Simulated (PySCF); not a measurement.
Gas-phase reaction: Si2H6 + Si → c-Si3H6

Method: PySCF energies plus ideal-gas RRHO corrections (1 bar). † marks an energy on the PBE0/def2-TZVP geometry and frequencies; other levels use their own. MP2 freezes the core. 6-31G* has spherical d functions here. Open shells (unrestricted): Si (multiplicity 3); the rest are closed-shell singlets. Spin-orbit splitting is ignored; it lowers the true energy and changes the entropy of Si. B3LYP is the form with VWN-RPA correlation. c-Si3H6: computed as isolated molecules; such fragments, hydroxides, amides, oligomers or adducts are transient or little studied in the gas. MP2 isn't extrapolated to the basis-set limit.

| level | ΔH°(298 K), kJ |
|---|---|
| B3LYP/6-31G* | ? |
| BLYP/def2-TZVP† | -241 |
| MP2/def2-SVP† | ? |
| PBE/def2-SVP | -290 |
| PBE/def2-TZVP† | ? |
| PBE0/def2-QZVP† | -282 |
| ωB97M-V/def2-TZVP† | -267 |

What belongs in the gaps?


- B3LYP/6-31G*, ΔH°(298 K), kJ: -237
- MP2/def2-SVP†, ΔH°(298 K), kJ: -233
- PBE/def2-TZVP†, ΔH°(298 K), kJ: -291
